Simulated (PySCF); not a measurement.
Gas-phase reaction: Ca + F = CaF

Computed with PySCF (xtb for GFN2) and rigid-rotor harmonic-oscillator thermochemistry at 1 bar. Table values come from the NASA 1993 polynomials. † marks an energy on the PBE0/def2-TZVP geometry and frequencies; other levels use their own. MP2 freezes the core. Open shells (unrestricted): F (multiplicity 2, electronic degeneracy 6), CaF (multiplicity 2); the rest are closed-shell singlets. GFN2 has no spin-polarisation term. Spin-orbit splitting is ignored; it lowers the true energy and changes the entropy of F. For Ca the outer core is correlated in a valence basis, which is rough. MP2 isn't extrapolated to the basis-set limit; its ΔH°(298 K) is -510.5 kJ in def2-SVP and -528.8 kJ in def2-TZVPP. The harmonic model lacks anharmonicity and excited electronic states, which grow with temperature; levels with a mode under 35 cm⁻¹ are left out. The table's entry may be an old estimate for CaF (not checked at source).

```
level               ΔH°(298 K), kJ  minus table  ΔG°(2000 K), kJ
------------------  --------------  -----------  ---------------
table                       -529.1            -           -347.4
GFN2-xTB                    -643.3       -114.2           -461.0
MP2/def2-TZVPP†             -528.8          0.3           -343.9
PBE0/def2-QZVP†             -548.5        -19.4           -363.6
r2SCAN/def2-TZVP†           -572.5        -43.4           -387.6
ωB97M-V/def2-TZVP†          -519.0         10.1           -334.1
```
